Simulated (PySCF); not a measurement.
Gas-phase reaction: 2 SiHCl₂ = SiH₂ + 3 Cl + SiCl

Method: PySCF energies (xtb for GFN2) plus ideal-gas RRHO corrections (1 bar). † marks an energy on the PBE0/def2-TZVP geometry and frequencies; other levels use their own. CCSD(T) freezes the core. 6-31G* has spherical d functions here. Open shells (unrestricted): SiHCl₂ (multiplicity 2), Cl (multiplicity 2, electronic degeneracy 6), SiCl (multiplicity 2, electronic degeneracy 4); the rest are closed-shell singlets. GFN2 has no spin-polarisation term. Spin-orbit splitting is ignored; it lowers the true energy and changes the entropy of Cl, SiCl. B3LYP is the form with VWN-RPA correlation. SiHCl₂: computed as isolated molecules; such fragments, hydroxides, amides, oligomers or adducts are transient or little studied in the gas. CCSD(T) isn't extrapolated to the basis-set limit; its ΔH°(298 K) is 950.7 kJ in def2-SVP and 1036.0 kJ in def2-TZVPP. The harmonic model lacks anharmonicity and excited electronic states, which grow with temperature; levels with a mode under 35 cm⁻¹ are left out.

ΔH° and ΔS° at 298 K: B3LYP/6-31G* 989 kJ, 356 J/K; CCSD(T)/def2-SVP† 951 kJ, 358 J/K; CCSD(T)/def2-TZVPP† 1036 kJ, 358 J/K; GFN2-xTB 1012 kJ, 350 J/K; HF/6-31G* 802 kJ, 361 J/K; HF/def2-TZVP† 863 kJ, 358 J/K.

**Question.** With the heat capacities included, give log10 K (1 bar) at 600, 1000, 1200, 1800, 2500 K from B3LYP/6-31G*, CCSD(T)/def2-SVP†, CCSD(T)/def2-TZVPP†, GFN2-xTB, HF/6-31G*, HF/def2-TZVP†.

**Answer.** 
```csv
T (K),B3LYP/6-31G*,CCSD(T)/def2-SVP†,CCSD(T)/def2-TZVPP†,GFN2-xTB,HF/6-31G*,HF/def2-TZVP†
600,-67.4,-64.0,-71.4,-69.8,-50.8,-56.3
1000,-32.9,-30.8,-35.3,-34.5,-22.8,-26.3
1200,-24.3,-22.6,-26.3,-25.7,-15.9,-18.7
1800,-10.0,-8.8,-11.3,-11.1,-4.2,-6.3
2500,-2.0,-1.1,-2.9,-2.9,2.2,0.7
```
